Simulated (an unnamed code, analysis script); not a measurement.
# SmClO: anisotropy, cost against accuracy

Aim: the energy of SmClO against the direction of its moments, and how it hangs on mesh and method.

Main program and level: unnamed code; PBE with U = 6 eV on Sm f, PAW set soft_2.

The database entry behind the starting cell differs from later determinations by our own check (rounded inner coordinates), so it need not match the best structure at ambient conditions.

In doubt: a part-filled 4f shell, where there is one, can sit in one of many states, so energies may not be the lowest and differences between runs may mislead.

**1. Starting point**

The structure is tetragonal, space group P4/nmm (No. 129). The conventional cell has a = 3.982 Å, b = 3.982 Å, c = 6.721 Å, α = 90.00°, β = 90.00°, γ = 90.00°. Nearest to Sm lie 4 O at 2.30 Å and 6 Cl at 3.09 to 3.63 Å and 4 Sm at 3.63 Å. Cl has 6 Sm at 3.09 to 3.63 Å nearest. Nearest to O lie 4 Sm at 2.30 Å. Farther neighbours and most contacts between anions are not listed.

The cell of this run holds 6 atoms, 2 of them with a starting moment; values «a cell» refer to the cell of the run in question.

**2. Collinear start 1: ferro ++**

The order that a run ends on hangs on its start, so several orders are typed, some in doubled cells, and the lowest is carried on. The program's own search can turn an unstable start over.

input.yaml

```yaml
crystal:
  lattice:
    - [3.982, 0.0, 0.0]
    - [0.0, 3.982, 0.0]
    - [0.0, 0.0, 6.721]
  atoms:
    - { symbol: Sm, position: [0.0, 0.5, 0.17], spin: 5.0 }
    - { symbol: Sm, position: [0.5, 0.0, 0.83], spin: 5.0 }
    - { symbol: Cl, position: [0.0, 0.5, 0.63] }
    - { symbol: Cl, position: [0.5, 0.0, 0.37] }
    - { symbol: O, position: [0.0, 0.0, 0.0] }
    - { symbol: O, position: [0.5, 0.5, 0.0] }
magnetization:
  spin_polarized: true
kpoints:
  mp_grid: { grid: [4, 4, 4] }
hamiltonian:
  xc: pbe
  hubbard: { sites: [{ species: Sm, l: f, u_eff: 6.0 }] }
scf:
  occupations: { method: fermi_dirac, width: 0.05 }
  max_iter: 120
  convergence: { dr2_threshold: 1.0e-08 }
output:
  write_density: true
  write_potential: true
  elf: true
  volumetric_format: npy
```

Launch:

```bash
$ dft run input.yaml --threads 2 --pin off --max-ram 5120MiB --backend cpu --events-out ev --progress --plain --runs-dir out
```

Numbers of over 12 decimals in the logs are rounded to 6 here.

Output:

```text
Sm: projections on atomic orbitals take those of the free atom [Kr 4d10] 4f6 5s2 5p6 5d0 6s2, of charge +0.00 (hamiltonian.pseudopotentials.projection_atoms); the dataset's partial waves leave at most 1.0e-3 of an orbital's norm unspanned inside its sphere
Cl: projections on atomic orbitals take those of the free atom [Ne] 3s2 3p5, of charge +0.00 (hamiltonian.pseudopotentials.projection_atoms); the dataset's partial waves leave at most 2.1e-7 of an orbital's norm unspanned inside its sphere
O: projections on atomic orbitals take those of the free atom [He] 2s2 2p4, of charge +0.00 (hamiltonian.pseudopotentials.projection_atoms); the dataset's partial waves leave at most 1.9e-8 of an orbital's norm unspanned inside its sphere
band count auto-derived: 43 (N_el = 58.0; filled up to band 29; 41 by the electrons, moments and atoms)
Engine: dft, aarch64-unknown-linux-gnu
Pseudopotentials: kind: paw
Pseudopotential: Sm, paw, valence charge 16, recommended cutoff 420 eV (normal), Sm.paw
Pseudopotential: Cl, paw, valence charge 7, recommended cutoff 420 eV (normal), Cl.paw
Pseudopotential: O, paw, valence charge 6, recommended cutoff 420 eV (normal), O.paw
Functional definition: PBE
  parameter kappa = 0.804
  parameter beta = 0.066725
  exchange = pbe_x(kappa = kappa, mu = beta*pi^2/3)
  correlation = pbe_c(beta = beta)
Crystal: 6 atoms, lattice volume = 106.570 Å³
Basis set: ecut = 420 eV, 2087 PW (Γ)
Bands: 48, of which v1, the nominal top of the filled ones, is band 29 counted from 1 (28 counted from 0)
Symmetry: 16 space group operations
Space group: P4/nmm (ITA 129), of the structure as read, at distance tolerance 4.7e-5 Å
Magnetic group: BNS 129.411 (UNI 1071), of the structure as read, at distance tolerance 4.7e-5 Å
k-points: 18 of 64
Non-local potential: Sm, projectors of the file, l = 0: 3, l = 1: 2, l = 2: 2, l = 3: 3
Non-local potential: Cl, projectors of the file, l = 0: 2, l = 1: 2, l = 2: 2
Non-local potential: O, projectors of the file, l = 0: 2, l = 1: 2, l = 2: 1
PAW form: soft (Blöchl's): semilocal exchange-correlation on the pseudo side does not see the compensation charge
PAW one-centre angular grid: Sm, 590 points (default); XC on 64 Gauss nodes
PAW one-centre angular grid: Cl, 110 points (default); XC on 64 Gauss nodes
PAW one-centre angular grid: O, 110 points (default); XC on 64 Gauss nodes
Initial density: superposition of atomic densities (chi_scale 0.1, normalization cell, long waves kept (reshape's long-wave potential 0.05 eV rms))
Initial wavefunctions: pseudopotential atomic-orbital guess
Functional: x = pbe(κ = 0.804, μ = 0.219515), c = pbe(β = 0.066725)
SCF iter   1: F=—  HF=-19796.037378 eV  |F-HF|=—  |Δ(HF+E_count)|=         —  Δρ=3.51e-2 (↑3.29e-2 ↓3.51e-2)  dr2=1.38e1  dr2_m=4.33e-2  M=10.046 μB ∫|m|=10.215 μB  β_m=0.30  ethr=3.10e-3  ⟨swp⟩=5.7  Hψ=6740  notcnv=0  defer=53
preconditioner: auto → Resta (q_TF=auto, 2.465 Å⁻¹)  ε∞=5.0  [insulator: Δε(μ)=0.995 eV  Ē_g=13.214 eV  σ=0.050 eV  W_gap=0.57  n_scr=36 (ndim 8)  ℏωp=26.4 eV  f_vac=0.000  D(μ)=0.64/eV (n_scr^D=2)  ε∞_Penn≈5.0]
spin=Collinear: Resta preconditioning applied to the charge; magnetization (m = ρ↑ − ρ↓) channel mixes plain (no charge-response kernel on spin).
SCF iter   2: F=—  HF=-19793.658796 eV  |F-HF|=—  |Δ(HF+E_count)|=    2.38e0  Δρ=1.99e-2 (↑1.84e-2 ↓1.99e-2)  dr2=3.89e0  dr2_m=4.36e-2  M=10.000 μB ∫|m|=10.119 μB  β_m=0.44  ethr=3.10e-3  ⟨swp⟩=3.7  Hψ=3842  notcnv=0
SCF iter   3: F=—  HF=-19792.761252 eV  |F-HF|=—  |Δ(HF+E_count)|=   8.98e-1  Δρ=8.13e-3 (↑8.13e-3 ↓8.02e-3)  dr2=6.87e-1  dr2_m=3.37e-3  M=10.000 μB ∫|m|=10.137 μB  β_m=0.57  ethr=3.10e-3  ⟨swp⟩=3.1  Hψ=2944  notcnv=0  defer=3
SCF iter   4: F=—  HF=-19792.601637 eV  |F-HF|=—  |Δ(HF+E_count)|=   1.60e-1  Δρ=3.30e-3 (↑3.25e-3 ↓3.30e-3)  dr2=4.88e-2  dr2_m=4.66e-4  M=10.000 μB ∫|m|=10.167 μB  β_m=0.74  ethr=1.18e-3  ⟨swp⟩=4.4  Hψ=4171  notcnv=0  defer=5
SCF iter   5: F=—  HF=-19792.631387 eV  |F-HF|=—  |Δ(HF+E_count)|=   2.97e-2  Δρ=1.48e-3 (↑1.48e-3 ↓1.09e-3)  dr2=3.41e-3  dr2_m=6.72e-4  M=10.000 μB ∫|m|=10.213 μB  β_m=0.80  ethr=8.41e-5  ⟨swp⟩=3.3  Hψ=3636  notcnv=0
SCF iter   6: F=—  HF=-19792.639598 eV  |F-HF|=—  |Δ(HF+E_count)|=   8.21e-3  Δρ=8.21e-4 (↑8.21e-4 ↓5.49e-4)  dr2=9.95e-4  dr2_m=2.70e-4  M=10.000 μB ∫|m|=10.240 μB  β_m=0.90  ethr=5.88e-6  ⟨swp⟩=2.1  Hψ=3213  notcnv=0
SCF iter   7: F=—  HF=-19792.640736 eV  |F-HF|=—  |Δ(HF+E_count)|=   1.14e-3  Δρ=2.57e-4 (↑2.27e-4 ↓2.57e-4)  dr2=2.33e-4  dr2_m=8.43e-6  M=10.000 μB ∫|m|=10.249 μB  β_m=0.81  ethr=1.72e-6  ⟨swp⟩=2.1  Hψ=2798  notcnv=0
Symmetry: 4 space group operations
k-points: 21 of 64 (time reversal used)
Initial density: handed on by an earlier stage of this run
SCF iter   1: F=—  HF=-19792.766512 eV  |F-HF|=—  |Δ(HF+E_count)|=         —  Δρ=2.56e-2 (↑2.56e-2 ↓6.84e-4)  dr2=1.03e-1  dr2_m=1.66e-1  M=10.000 μB ∫|m|=10.283 μB  ethr=1.72e-6  ⟨swp⟩=9.1  Hψ=11439  notcnv=0  defer=124
iteration 1: the SCF starts in the orbital order of the open f shells that the search before it chose, by its bands or by converging an SCF in each of two, with that order's moments; the next order that was found lies 0.2 meV higher
preconditioner: auto → Resta (q_TF=auto, 2.465 Å⁻¹)  ε∞=4.6  [insulator: Δε(μ)=4.763 eV  Ē_g=13.850 eV  σ=0.050 eV  W_gap=1.00  n_scr=36 (ndim 8)  ℏωp=26.4 eV  f_vac=0.002  D(μ)=0.00/eV (n_scr^D=0)  ε∞_Penn≈4.6]
spin=Collinear: Resta preconditioning applied to the charge; magnetization (m = ρ↑ − ρ↓) channel mixes plain (no charge-response kernel on spin).
SCF iter   2: F=—  HF=-19792.782860 eV  |F-HF|=—  |Δ(HF+E_count)|=   1.63e-2  Δρ=2.30e-3 (↑2.30e-3 ↓1.95e-3)  dr2=1.64e-2  dr2_m=4.53e-4  M=10.000 μB ∫|m|=10.269 μB  β_m=0.30  ethr=1.72e-6  ⟨swp⟩=3.6  Hψ=6482  notcnv=0
SCF iter   3: F=—  HF=-19792.778834 eV  |F-HF|=—  |Δ(HF+E_count)|=   4.03e-3  Δρ=8.75e-4 (↑7.35e-4 ↓8.75e-4)  dr2=2.36e-3  dr2_m=1.81e-4  M=10.000 μB ∫|m|=10.272 μB  β_m=0.37  ethr=1.72e-6  ⟨swp⟩=2.4  Hψ=3947  notcnv=0
[...]
Mixer restart at iter 11: flushing history
SCF iter  12: F=—  HF=-19792.778300 eV  |F-HF|=—  |Δ(HF+E_count)|=   3.49e-5  Δρ=3.65e-5 (↑3.65e-5 ↓6.17e-6)  dr2=2.60e-7  dr2_m=3.12e-7  M=10.000 μB ∫|m|=10.273 μB  β_m=0.97  ethr=1.43e-11  ⟨swp⟩=4.1  Hψ=4947  notcnv=0
SCF iter  13: F=—  HF=-19792.778301 eV  |F-HF|=—  |Δ(HF+E_count)|=   7.76e-7  Δρ=6.86e-6 (↑6.86e-6 ↓4.40e-6)  dr2=7.77e-8  dr2_m=8.44e-9  M=10.000 μB ∫|m|=10.273 μB  β_m=0.98  ethr=1.43e-11  ⟨swp⟩=3.0  Hψ=4370  notcnv=0
SCF iter  14: F=—  HF=-19792.778301 eV  |F-HF|=—  |Δ(HF+E_count)|=   6.77e-8  Δρ=8.14e-6 (↑8.14e-6 ↓7.03e-6)  dr2=1.92e-7  dr2_m=2.94e-9  M=10.000 μB ∫|m|=10.273 μB  β_m=0.96  ethr=1.43e-11  ⟨swp⟩=3.1  Hψ=3754  notcnv=0
SCF iter  15: F=—  HF=-19792.778289 eV  |F-HF|=—  |Δ(HF+E_count)|=         —  Δρ=2.07e-4 (↑2.07e-4 ↓2.43e-6)  dr2=5.91e-6  dr2_m=1.04e-5  M=10.000 μB ∫|m|=10.273 μB  β_m=0.96  ethr=1.43e-11  ⟨swp⟩=3.7  Hψ=4928  notcnv=0
Mixer restart at iter 15: flushing history
SCF iter  16: F=—  HF=-19792.778306 eV  |F-HF|=—  |Δ(HF+E_count)|=   1.69e-5  Δρ=2.18e-5 (↑2.18e-5 ↓4.07e-6)  dr2=9.58e-8  dr2_m=1.10e-7  M=10.000 μB ∫|m|=10.273 μB  β_m=0.98  ethr=1.43e-11  ⟨swp⟩=3.7  Hψ=4515  notcnv=0
SCF iter  17: F=—  HF=-19792.778306 eV  |F-HF|=—  |Δ(HF+E_count)|=   2.94e-7  Δρ=3.42e-6 (↑3.42e-6 ↓1.87e-6)  dr2=1.42e-8  dr2_m=2.44e-9  M=10.000 μB ∫|m|=10.273 μB  β_m=0.99  ethr=1.43e-11  ⟨swp⟩=3.3  Hψ=4011  notcnv=0
SCF iter  18: F=—  HF=-19792.778306 eV  |F-HF|=—  |Δ(HF+E_count)|=   2.19e-8  Δρ=4.10e-6 (↑4.10e-6 ↓3.30e-6)  dr2=4.57e-8  dr2_m=1.05e-9  M=10.000 μB ∫|m|=10.273 μB  β_m=0.95  ethr=1.43e-11  ⟨swp⟩=2.7  Hψ=3330  notcnv=0
SCF iter  19: F=-19792.778306 eV  HF=-19792.778306 eV  |F-HF|=7.69e-9  |Δ(HF+E_count)|=   7.24e-9  Δρ=1.64e-6 (↑1.64e-6 ↓1.47e-6)  dr2=8.47e-9  dr2_m=6.38e-11  M=10.000 μB ∫|m|=10.273 μB  ethr=1.43e-11  ⟨swp⟩=1.2  Hψ=5706  notcnv=0
SCF 1 converged in 19 iterations: F = -19792.778306 eV  dr2 = 8.47e-9
  greatest PAW one-centre occupation: 0.989 electrons in one spin orbital (limit 2), on the Sm atom at site 1 (counted from 0), in its partial waves of l = 0
SCF converged after 26 iterations (7 of them in the search for the orbital order of the open f shells)
Magnetization: 10.0000 μB (34.0000 up, 24.0000 down)
Absolute magnetization: 10.2707 μB (∫|ρ↑−ρ↓|, with the PAW one-centre terms)
Spin contamination: 0.0208 ħ² per cell (⟨S²⟩ above its minimum at these occupations)
Per-site moments (μB) at R_I (Å): [(4.863033, 0.946914), (4.863033, 0.946914), (-0.014835, 1.275310), (-0.014835, 1.275310), (-0.046655, 0.946914), (-0.046655, 0.946914)]
Free energy (F): -19792.778306 eV
Harris-Foulkes:  -19792.778306 eV  (|F-HF|=7.69e-9)
Internal energy: -19792.778306 eV  (E = F + TS)
E sigma→0 (E₀):  -19792.778306 eV
Fermi energy:    10.026638 eV
--- Per-component energies (eV) ---
  E_band       = -47.076198
  E_kinetic    = 1371.802304
  E_local      = -4520.561689  (includes V_loc(G=0)·N_el)
  E_nonlocal   = 889.529558
  E_hartree    = 1767.124376
  E_xc         = -732.157613
  E_vxc        = -840.054554  (∫ρ·V_xc dr)
  E_hubbard    = 0.922649  (on-site DFT+U / exact-exchange correction)
  E_vhub       = -28.778410  (the Hubbard potential's part of the band-sum identity)
  E_paw        = -14053.187522  (= ΣΔE_a)
  E_vpaw       = -453.265246  (= ΣTr[D̂ρ^β])
  E_aug_tail   = 0.005069  (compensation charges beyond the density's cutoff)
  E_ewald      = -4516.255438
  E_smearing   = -0.000000  (= −TS)
  E_closure    = 0.000000  (closes the sum)
  Σ components = -19792.778306   (vs F -19792.778306, Δ=0.00e0)
--- Band table (eV; the first three rows and the last of 42) ---
  k-point 0 ↑: bands = [... 25 lower, 6.4977, 6.5303, 6.9935, 6.9950, 7.7557, 7.8578, 8.3116, 8.8174, ... 15 higher]
  k-point 1 ↑: bands = [... 25 lower, 6.5224, 6.8370, 6.8682, 6.8866, 7.9075, 7.9798, 8.1586, 8.7495, ... 15 higher]
  k-point 2 ↑: bands = [... 25 lower, 6.5142, 6.6715, 6.7136, 7.1640, 7.9352, 8.1002, 8.1009, 8.6542, ... 15 higher]
  k-point 20 ↓: bands = [... 25 lower, 13.9178, 14.0556, 14.0604, 14.6615, 14.7158, 14.8022, 14.8914, 14.8926, ... 15 higher]
Occupation matrices written to <dir>
```

Run time: 96 s. Hardware: 2 threads of Arm Neoverse N1, shared host; peak memory 0.56 GiB.

Reading the cycles: dr2 is the Hartree energy of the density residual (eV), the measure of convergence; HF is the Harris–Foulkes estimate of the energy, which meets the free energy F at convergence.

It ends ferromagnetic, with 4.86 μB on the largest site.

**3. Collinear start 2: antiferro q=(0,0,1/2) +--+**

A self-consistent run from these starting moments shows which magnetic state they lead to.

input.yaml, the sections that differ from step 2:

```yaml
crystal:
  lattice:
    - [3.982, 0.0, 0.0]
    - [0.0, 3.982, 0.0]
    - [0.0, 0.0, 13.442]
  atoms:
    - { symbol: Sm, position: [0.0, 0.5, 0.085], spin: 5.0 }
    - { symbol: Sm, position: [0.0, 0.5, 0.585], spin: -5.0 }
    - { symbol: Sm, position: [0.5, 0.0, 0.415], spin: -5.0 }
    - { symbol: Sm, position: [0.5, 0.0, 0.915], spin: 5.0 }
    - { symbol: Cl, position: [0.0, 0.5, 0.315] }
    - { symbol: Cl, position: [0.0, 0.5, 0.815] }
    - { symbol: Cl, position: [0.5, 0.0, 0.185] }
    - { symbol: Cl, position: [0.5, 0.0, 0.685] }
    - { symbol: O, position: [0.0, 0.0, 0.0] }
    - { symbol: O, position: [0.0, 0.0, 0.5] }
    - { symbol: O, position: [0.5, 0.5, 0.0] }
    - { symbol: O, position: [0.5, 0.5, 0.5] }
kpoints:
  mp_grid: { grid: [4, 4, 2] }
# magnetization, hamiltonian, scf: as in step 2
# output: removed
```

Output:

```text
[...]
Crystal: 12 atoms, lattice volume = 213.141 Å³
Basis set: ecut = 420 eV, 4165 PW (Γ)
Bands: 92, of which v1, the nominal top of the filled ones, is band 58 counted from 1 (57 counted from 0)
Symmetry: 16 space group operations
[...]
k-points: 12 of 32
[...]
k-point 1 ↑: bands = [... 54 lower, 8.6726, 8.6817, 8.7476, 8.8491, 11.2526, 11.2666, 11.3953, 11.4710, ... 30 higher]
  k-point 2 ↑: bands = [... 54 lower, 8.4180, 8.4965, 8.6857, 8.7245, 11.3117, 11.3326, 11.4130, 11.4634, ... 30 higher]
  k-point 13 ↓: bands = [... 54 lower, 8.3196, 8.3199, 8.5487, 8.5878, 11.3848, 11.4237, 11.5334, 11.5387, ... 30 higher]
Occupation matrices written to <dir>
[key lines of the parts left out:]
SCF converged after 31 iterations (9 of them in the search for the orbital order of the open f shells)
Magnetization: 0.0000 μB (58.0000 up, 58.0000 down)
Free energy (F): -39585.555820 eV
Fermi energy:    10.026210 eV
```

Wall time 5.1 min (2 threads); peak memory 0.96 GiB.

It ends antiferromagnetic, with 4.86 μB on the largest site.

**4. Collinear start 3: antiferro q=(0,0,1/2) +-+-**

The density is converged from the given moments; the state reached depends on that start.

Changes to input.yaml since step 3:

```diff
@@ -8,4 +8,4 @@
     - { symbol: Sm, position: [0.0, 0.5, 0.585], spin: -5.0 }
-    - { symbol: Sm, position: [0.5, 0.0, 0.415], spin: -5.0 }
-    - { symbol: Sm, position: [0.5, 0.0, 0.915], spin: 5.0 }
+    - { symbol: Sm, position: [0.5, 0.0, 0.415], spin: 5.0 }
+    - { symbol: Sm, position: [0.5, 0.0, 0.915], spin: -5.0 }
     - { symbol: Cl, position: [0.0, 0.5, 0.315] }
```

Output:

```text
[...]
Crystal: 12 atoms, lattice volume = 213.141 Å³
Basis set: ecut = 420 eV, 4165 PW (Γ)
Bands: 92, of which v1, the nominal top of the filled ones, is band 58 counted from 1 (57 counted from 0)
Symmetry: 16 space group operations
[...]
k-points: 12 of 32
[...]
k-point 1 ↑: bands = [... 54 lower, 8.6986, 8.7251, 8.7398, 8.7827, 11.2487, 11.2703, 11.4237, 11.4413, ... 30 higher]
  k-point 2 ↑: bands = [... 54 lower, 8.4348, 8.4782, 8.6641, 8.7351, 11.3220, 11.3265, 11.4218, 11.4465, ... 30 higher]
  k-point 13 ↓: bands = [... 54 lower, 8.4347, 8.4355, 8.4513, 8.4551, 11.4016, 11.4057, 11.5349, 11.5349, ... 30 higher]
Occupation matrices written to <dir>
[key lines of the parts left out:]
SCF converged after 28 iterations (9 of them in the search for the orbital order of the open f shells)
Magnetization: 0.0000 μB (58.0000 up, 58.0000 down)
Free energy (F): -39585.555250 eV
Fermi energy:    10.013303 eV
```

Run time: 4.2 min. Hardware: 2 threads; peak memory 0.94 GiB.

It ends antiferromagnetic, with 4.86 μB on the largest site.

**5. Collinear start 4: antiferro +-**

input.yaml, the sections that differ from step 4:

```yaml
crystal:
  lattice:
    - [3.982, 0.0, 0.0]
    - [0.0, 3.982, 0.0]
    - [0.0, 0.0, 6.721]
  atoms:
    - { symbol: Sm, position: [0.0, 0.5, 0.17], spin: 5.0 }
    - { symbol: Sm, position: [0.5, 0.0, 0.83], spin: -5.0 }
    - { symbol: Cl, position: [0.0, 0.5, 0.63] }
    - { symbol: Cl, position: [0.5, 0.0, 0.37] }
    - { symbol: O, position: [0.0, 0.0, 0.0] }
    - { symbol: O, position: [0.5, 0.5, 0.0] }
kpoints:
  mp_grid: { grid: [4, 4, 4] }
# magnetization, hamiltonian, scf: as in step 4
```

Output:

```text
[...]
Crystal: 6 atoms, lattice volume = 106.570 Å³
Basis set: ecut = 420 eV, 2087 PW (Γ)
Bands: 48, of which v1, the nominal top of the filled ones, is band 29 counted from 1 (28 counted from 0)
Symmetry: 8 space group operations
[...]
k-points: 18 of 64 (time reversal used)
[...]
k-point 1 ↑: bands = [... 25 lower, 7.9013, 8.1575, 8.7120, 8.7626, 11.2595, 11.4329, 13.5562, 13.9090, ... 15 higher]
  k-point 2 ↑: bands = [... 25 lower, 8.0704, 8.0723, 8.5941, 8.6696, 11.2612, 11.4337, 13.6314, 13.9141, ... 15 higher]
  k-point 23 ↓: bands = [... 25 lower, 7.9759, 8.0443, 8.3280, 8.3467, 11.3970, 11.5351, 13.8811, 14.0519, ... 15 higher]
Occupation matrices written to <dir>
[key lines of the parts left out:]
SCF converged after 26 iterations (7 of them in the search for the orbital order of the open f shells)
Magnetization: 0.0000 μB (29.0000 up, 29.0000 down)
Free energy (F): -19792.777222 eV
Fermi energy:    10.012778 eV
```

The job ended after 1.7 min (2 threads; peak memory 0.58 GiB).

It ends antiferromagnetic, with 4.86 μB on the largest site.

**6. The collinear states**

```tsv
typed order	atoms	final state	energy (meV/atom)	largest moment (μB)
ferro ++	6	ferromagnetic	0.00	4.86
antiferro q=(0,0,1/2) +--+	12	antiferromagnetic	0.07	4.86
antiferro q=(0,0,1/2) +-+-	12	antiferromagnetic	0.11	4.86
antiferro +-	6	antiferromagnetic	0.18	4.86
```

The session goes on from the lowest state with moments found, typed ferro ++.

Spin moment in the atom's sphere by atom:

```tsv
atom	spin moment in the atom's sphere (μB)
Sm1	4.86
Sm2	4.86
Cl3	-0.01
Cl4	-0.01
O5	-0.05
O6	-0.05
```

Tables count atoms from 1; parts of the log count from 0.

The folder named start holds the saved collinear state.

(Part 1 of 2 ends here.)

[Logs and program files are shortened in this print: banners, set-up blocks, solver, clock and traceback lines can be left out without a mark of their own.]

[Logs are printed without paths, hosts, clocks, repeated set-up lines and the standing remarks that a program may print on its own settings, such as how far it seeks lower states.]

[Hosts, paths, dates, database ids (printed as entryN), source tags and the programs' standing remarks are cut or masked in the printed files.]
